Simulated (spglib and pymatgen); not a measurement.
Film: SrB6, Pm-3m (No. 221), a = b = c = 4.1902 Å, α = β = γ = 90.00°.

Substrate: AlN, P6₃mc (No. 186), a = b = 3.1286 Å, c = 5.0170 Å, α = β = 90.00°, γ = 120.00°; face (110).

Task: How well do low-index faces of SrB6 match AlN (110)? Give a small common cell within about 3 % in length and 1 % in angle.

Result: One answer among several that fit: lattice matching after Zur and McGill, cells up to 250 Å², about 3 % in length and 1 % in angle, strain as put on the film; geometry alone, chemistry at the interface ignored.

| film face | film meshes | substrate meshes | area (Å²) | side 1 (Å) | side 2 (Å) | angle (°) | strain 1 (%) | strain 2 (%) |
|---|---|---|---|---|---|---|---|---|
| (001) | none | – | – | – | – | – | – | – |
| (110) | 9 | 8 | 217.5 | 10.03 | 21.68 | 90.0 | -2.2 | -0.4 |
| (111) | none | – | – | – | – | – | – | – |
| (211) | none | – | – | – | – | – | – | – |

AlN: Structure: Materials Project mp-661, relaxed with DFT.

The structure is the DFT-relaxed one (GGA, GGA+U or r2SCAN) of Materials Project entry mp-242. By spglib and pymatgen, symprec 0.01 Å.
